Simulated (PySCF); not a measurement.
Input for PySCF: R-B3LYP/6-31G* on C2H8BN (SMILES CCBN).

```python
from pyscf import gto, scf, dft, mp
from pyscf.data.elements import chemcore

mol = gto.M(
    atom='''
    C     1.24269830    0.74632709   -0.28145151
    C     0.60103607   -0.55788484   -0.76235314
    B    -0.91422418   -0.78678143   -0.40094767
    N    -1.65476880    0.14509911    0.32381435
    H     0.73036516    1.61945373   -0.69468827
    H     1.20796288    0.83032951    0.80819907
    H     2.29141649    0.81990563   -0.57607752
    H     1.16833107   -1.41629511   -0.37990363
    H     0.70040391   -0.64317597   -1.85222086
    H    -1.47719075   -1.78573666   -0.74661673
    H    -1.27304814    1.01500952    0.65938518
    H    -2.62298201    0.01374943    0.56255912
    ''',
    basis='6-31g*',
    cart=True,
    charge=0, spin=0, verbose=3, max_memory=1800)
mf = dft.RKS(mol, xc='b3lyp')
mf.conv_tol = 1e-8
mf.max_cycle = 100
mf.kernel()
if not mf.converged:
    mf = mf.newton().run(mf.mo_coeff, mf.mo_occ)
```

It printed:

```
converged SCF energy = -160.679392814607
```

The run converged.

Cost: roughly 9 core-seconds.
